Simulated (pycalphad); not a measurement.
Effect of Al content in Zn-Al

Source of the numbers: pycalphad with the COST 507 light-alloy database (1999); pressure 1 atm. The data set is of 1999 and partly superseded. Amounts are mole fractions of atoms.

```csv
alloy,liquidus (K),first solid,solidus (K),phases at 400 K
Zn-0.39Al (at.%),691,hcp (Zn),688,"hcp (Zn) 1.00, fcc under 0.01"
Zn-0.77Al (at.%),690,hcp (Zn),683,"hcp (Zn) 0.99, fcc 0.01"
Zn-1.55Al (at.%),687,hcp (Zn),674,"hcp (Zn) 0.99, fcc 0.01"
Zn-2.32Al (at.%),684,hcp (Zn),664,"hcp (Zn) 0.98, fcc 0.02"
Zn-4.65Al (at.%),676,hcp (Zn),654,"hcp (Zn) 0.95, fcc 0.05"
Zn-6.2Al (at.%),671,hcp (Zn),654,"hcp (Zn) 0.94, fcc 0.06"
```
